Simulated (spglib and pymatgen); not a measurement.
HfZrCN in R3m

Space group R3m, hexagonal axes (No. 160); a = b = 3.275 Å, c = 16.085 Å, α = β = 90.00°, γ = 120.00°

```
atom  site  symmetry       x       y       z
----  ----  --------  ------  ------  ------
Zr      3a        3m  0.0000  0.0000  0.4987
Hf      3a        3m  0.0000  0.0000  0.0010
C       3a        3m  0.0000  0.0000  0.7479
N       3a        3m  0.0000  0.0000  0.2524
```

The cell is strained by -2 % along [010]; perpendicular directions and fractional coordinates are kept.

### Question
Which space group has the crystal after this change?

### Answer
Monoclinic, point group m (order 2, from 6), Pearson symbol mS8. Sites in one of the equivalent settings:

Space group Cm (No. 8); a = 5.6728 Å, b = 3.2097 Å, c = 5.6853 Å, α = 90.00°, β = 109.43°, γ = 90.00°

```csv
atom,site,symmetry,x,y,z
Zr,2a,m,0.4987,0.0000,0.4961
Hf,2a,m,0.0010,0.0000,0.0029
C,2a,m,0.2479,0.5000,0.2438
N,2a,m,0.2524,0.0000,0.7572
```

Structure: Materials Project mp-1224228, relaxed with DFT. Worked out with spglib and pymatgen to 0.01 Å.
